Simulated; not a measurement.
Mean-square displacements in composition Si15B, cell Si60B4, first heated far above this temperature, then brought to it, at a temperature that wasn't checked against the liquidus, so perhaps supercooled [in the run: mean temperature 1690 K (target 1800 K); density 2.46 g/cm³, volume -4 % from the start cell's; mean pressure -0.4 GPa against a target of 0; one k-point, which a denser mesh shifts by 0.2 GPa in pressure and 0.11 eV/Å in forces], at 1690 K. Level of theory: PBE (plane waves, PAW).

```csv
t (ps),MSD B (Å²),MSD Si (Å²)
0.021,0.136,0.061
0.031,0.240,0.124
0.046,0.388,0.242
0.068,0.612,0.435
0.100,0.988,0.736
0.147,1.56,1.23
0.217,2.44,2.04
0.319,3.57,3.25
0.468,5.36,4.96
0.688,7.91,7.56
1.011,12.2,11.4
1.485,17.8,16.5
```

**Question.** Which species diffuse, and with what coefficients (D = slope/6 at long times)?

**Answer.** All species diffuse (liquid). D(B) is roughly 19 × 10⁻⁵ cm²/s (± 58 % between four groups of atoms; the run of 3.0 ps is short for it). D(Si) is roughly 17 × 10⁻⁵ cm²/s (± 8 % between four groups of atoms; the run of 3.0 ps is short for it).  (1 Å²/ps = 10⁻⁴ cm²/s; fit over 20 to 60 % of the run; no finite-size correction, which would raise a liquid's D by some tens of per cent).
